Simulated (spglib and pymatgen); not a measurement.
## Ba$_{3}$(Ge$_{4}$Rh)$_{4}$ in I4/mmm

Space group I4/mmm (No. 139); a = 6.635 Å, b = 6.635 Å, c = 22.386 Å, α = 90.00°, β = 90.00°, γ = 90.00°

| atom | site | symmetry | x | y | z |
|---|---|---|---|---|---|
| Ba | 4d | -4m2 | 0.0000 | 0.5000 | 0.2500 |
| Ba | 2a | 4/mmm | 0.0000 | 0.0000 | 0.0000 |
| Ge | 16m | ..m | 0.2433 | 0.2433 | 0.1291 |
| Ge | 8j | m2m. | 0.2269 | 0.5000 | 0.0000 |
| Ge | 4e | 4mm | 0.0000 | 0.0000 | 0.1966 |
| Ge | 4e | 4mm | 0.0000 | 0.0000 | 0.3106 |
| Rh | 8g | 2mm. | 0.0000 | 0.5000 | 0.0888 |

Task: Decompose the zone-centre vibrations into irreducible representations and say which are IR or Raman active.

Result: Point group 4/mmm, 23 atoms in the primitive cell, 69 modes. Γ = 6A1g + 2A2g + 4B1g + 3B2g + 9Eg + A1u + 8A2u + 2B1u + 3B2u + 11Eu. Acoustic: A2u + Eu. IR active: 7A2u + 10Eu. Raman active: 6A1g + 4B1g + 3B2g + 9Eg. Silent: 2A2g + A1u + 2B1u + 3B2u. (Labels as in phonopy's character tables, standard setting.)

The structure is the DFT-relaxed one (GGA, GGA+U or r2SCAN) of Materials Project entry mp-1192163. Analysis: spglib and pymatgen, 0.01 Å.
